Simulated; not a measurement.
BeF, SMILES [Be][F], multiplicity 2.

Geometry optimised at r2SCAN-D4/def2-TZVPD. The multiplicity is an assumed one; other spin states were not compared.

Two levels are set side by side: PBE/def2-TZVPD and CAM-B3LYP/def2-TZVPD. Energy differences of separate SCF runs at the same geometry; the states with an electron removed or added have multiplicity 1 and 1. Differences are taken from unrounded values.

```tsv
quantity	CAM-B3LYP
vertical ionisation energy (eV)	9.32
vertical electron affinity (eV)	1.00
```

### Question
What does PBE give, and how far is it from CAM-B3LYP? (An estimate is asked for; the answer gives what the named calculation found.)

### Answer

```
quantity                          PBE  PBE minus CAM-B3LYP
-------------------------------  ----  -------------------
vertical ionisation energy (eV)  9.20                -0.12
vertical electron affinity (eV)  0.94                -0.06
```
